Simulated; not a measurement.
# Structural relaxation of ThTl (Pbcm) (96 atoms), part 2 of 2

Wanted: the relaxed structure of ThTl (Pbcm) (96 atoms) and its electronic structure.

Kohn-Sham DFT, RPBE, PAW (set soft_2), plane waves.

The cell: 48 Th and 48 Tl. Spin–orbit coupling is left out.

So far. Step 3 (Relaxation): The relaxation changed the energy by -10.8 meV/atom, and atoms moved by 0.092 Å r.m.s., 0.16 Å at most.

## 5. Single point at the relaxed geometry (continued)

ELF in the bc plane at fractional x = 0.389, with atoms of Th and Tl within 0.2 Å of it. It is the smooth field of the valence electrons, not physical close to the nuclei.

Ten even steps from '0' (0.02) to '9' (0.82), each cell a mean:
```
11222234544333331387339831121122223554433332
13687522444333443247887422212578742344433443
37999842344100344322333344325999962244200244
26999832344101344223443334214899952344311344
12465323444444432268889621211356532444444443
22222345543333321496018931222222334544333331
33344543222211211498338721333334454323221221
43344432478741122257886323443344442368863122
10034323799984234433332234430014432599996224
20134423699973134334543234431024432489985223
44444432356531121379888522344444443246642112
33334454322222211596018831233333454432222221
11222234544333331387339831121122223554433332
13687522444333443247887422212578742344433443
37999842344100344322333344325999962244200244
26999832344101344223443334214899952344311344
12465323444444432268889621211356532444444443
22222345543333321496018931222222334544333331
33344543222211211498338721333334454323221221
43344432478741122257886323443344442368863122
10034323799984234433332234430014432599996224
20134423699973134334543234431024432489985223
44444432356531121379888522344444443246642112
33334454322222211596018831233333454432222221
```
Columns run along b (16.0 Å, from fractional 0.00 to 0.81 of the cell), rows up along c (13.1 Å). Atoms in or near the plane, at fractional coordinates: Th at (0.38, 0.25), Th at (0.38, 0.00), Tl at (0.03, 0.13), Tl at (0.22, 0.38), Th at (0.38, 0.75), Th at (0.37, 0.50), Tl at (0.03, 0.63), Tl at (0.22, 0.88), Tl at (0.53, 0.13), Tl at (0.72, 0.38), Tl at (0.53, 0.63), Tl at (0.72, 0.88).

Electrostatic potential energy in the bc plane at fractional x = 0.389, with atoms of Th and Tl within 0.2 Å of it. With pseudopotentials it is smooth inside the atoms' cores, unlike the true potential.

Ten even steps from '0' (-70 eV) to '9' (16 eV), each cell a mean:
```
99999997300158999999999999999999997400047999
75578999765689999987678999976568999765689999
44447999999999999874347899854446999999999999
54457999988899999875457899854447999988899999
87789998632478999988789999987789998642468999
99999997200048999999999999999999997300037999
99999997300158999999999999999999997400047999
67899999765689998656899998767899999765689998
35799999999999986444589986334799999999999996
46899999988899996444689987445799999988899997
78999998633478999777999998878999998642468999
99999997200048999999999999999999997300037999
99999997300158999999999999999999997400047999
75578999765689999987678999976568999765689999
44447999999999999874347899854446999999999999
54457999988899999875457899854447999988899999
87789998632478999988789999987789998642468999
99999997200048999999999999999999997300037999
99999997300158999999999999999999997400047999
67899999765689998656899998767899999765689998
35799999999999986444589986334799999999999996
46899999988899996444689987445799999988899997
78999998633478999777999998878999998642468999
99999997200048999999999999999999997300037999
```
Columns run along b (16.0 Å, from fractional 0.19 to 1.00 of the cell; values clipped at the 3rd and 97th percentile), rows up along c (13.1 Å). Atoms in or near the plane, at fractional coordinates: Th at (0.38, 0.25), Th at (0.38, 0.00), Tl at (0.22, 0.38), Th at (0.38, 0.75), Th at (0.37, 0.50), Tl at (0.22, 0.88), Th at (0.88, 0.25), Th at (0.87, 0.00), Tl at (0.53, 0.13), Tl at (0.72, 0.38), Th at (0.88, 0.75), Th at (0.87, 0.50), Tl at (0.53, 0.63), Tl at (0.72, 0.88).

Within 0.4 eV of the Fermi level the largest share is Th d (54 % of the projected weight).

The surroundings of Th83, picked at random, nearest first, numbered as they follow in the input and with coordinates relative to it.

```
atom      x      y      z  distance (Å)  bonds
Th83   0.00   0.00   0.00          0.00      8
Th58   0.00   0.00  -3.28          3.28      8
Th82   0.00   0.00   3.28          3.28      8
Tl87  -2.62  -1.23   1.64          3.32      9
Tl62  -2.62   1.23  -1.64          3.32      9
Tl95   2.21  -1.95   1.64          3.38      9
Tl70   2.21   1.95  -1.64          3.38      9
Tl72   0.16  -3.01  -1.64          3.43      9
Tl45   0.16   3.01   1.64          3.43      9
Th54   3.09  -1.23  -1.64          3.71      7
Th79   3.09   1.24   1.64          3.71      7
Th50  -2.97  -2.09  -1.64          3.98      9
Th75  -2.97   2.09   1.64          3.98      9
```

The column of bonds counts only the pairs Th-Th within 3.67 Å, Th-Tl within 3.78 Å, Tl-Tl within 3.62 Å; other neighbours, such as metal atoms beside each other in a compound, aren't counted, and periodic images can show an atom twice.

## 6. Another try, on a changed input

The input is spoilt on purpose; the run shows how that looks.

input.yaml reads:

```yaml
crystal:
  lattice:
    - [10.77, 0.0, 0.0]
    - [0.0, 19.864, 0.0]
    - [0.0, 0.0, 13.108]
  atoms:
    [... the 96 atom lines of step 2 ...]
kpoints:
  mp_grid: { grid: [2, 1, 2] }
hamiltonian:
  xc: rpbe
scf:
  occupations: { method: cold, width: 0.15 }
  max_iter: 100
output:
  forces: true
basis:
  ecutwfc: "40 Ry/bohr"
```

The run is started by

```bash
> dft run input.yaml --threads 5 --pin off --max-ram 81920MiB --backend cuda --events-out ev --progress --plain --runs-dir out
```

The job ended after 0.03 s (5 threads of AMD EPYC 7R13 (Zen 3), shared host; peak memory 0.028 GiB).

The run ended with an error.

The program's message: “Error: YAML parse error: error: line 113 column 12: unknown unit factor `Ry/bohr`”

The fault in the input: a cutoff in the wrong unit (basis.ecutwfc = "40 Ry/bohr"). The fix is to take out basis.ecutwfc.

## 7. Other settings

Changed here: hamiltonian.pseudopotentials.kind = "paw" and hamiltonian.pseudopotentials.source = "jth".

This step: Kohn-Sham DFT, RPBE, PAW (jth set), plane waves.

input.yaml, the sections that differ from step 6:

```yaml
hamiltonian:
  xc: rpbe
  pseudopotentials: { kind: paw, source: jth }
scf:
  occupations: { method: cold, width: 0.15 }
output:
  forces: true
  stress: true
  populations: true
  dos:
    method: { smearing: { sigma: 0.15 } }
    de: 0.1
    projected: { site_lists: { Th: [Th], Tl: [Tl] } }
  eigenvalues: true
# crystal, kpoints: as in step 6
# basis: removed
```

The job ended after 0.06 s (5 threads; peak memory 0.079 GiB).

The run ended with an error.

The program's message: “Error: no pseudopotential record for Th at <dir> Nothing was run.”

Runs without a result: hamiltonian.pseudopotentials.kind = "paw" and hamiltonian.pseudopotentials.source = "jth" (refused).

## 8. What came out

| Item | Value |
| --- | --- |
| energy change in the relaxation | -10.76 meV/atom |
| r.m.s. displacement | 0.092 Å |
| largest displacement | 0.161 Å |
| free energy per atom | -12355.5516 eV/atom |
| density | 12.4 g/cm³ |
| pressure | 3.82 GPa |
| r.m.s. force component | 0.00357 eV/Å |
| wall time of the 3 DFT runs | 43 s |

In words: Relaxation lowers the energy by 10.8 meV/atom and moves atoms by 0.092 Å r.m.s.; the r.m.s. force component goes from 0.20 to 0.0036 eV/Å, the pressure goes from 4.2 to 3.8 GPa. By the final cutoffs no bond was broken or made. First to last step the energy falls by 1.033 eV; the largest move, 0.16 Å, is that of Tl89. The Tl-Tl bonds change most in mean length: from 3.171 Å (spread 0.076) to 3.248 Å (spread 0.021). With the cutoffs above, 67 % of Tl atoms have 9 bonded neighbours. 60 levels are partly filled, by over 2 % (on the run's k-points), as in a metal.

Caveats: The pressure of 3.8 GPa means that a free cell would grow at this level.

[Logs are printed without paths, hosts, clocks, repeated set-up lines and the standing remarks that a program may print on its own settings, such as how far it seeks lower states.]

[Hosts, paths, dates, database ids (printed as entryN), source tags and the programs' standing remarks are cut or masked in the printed files.]
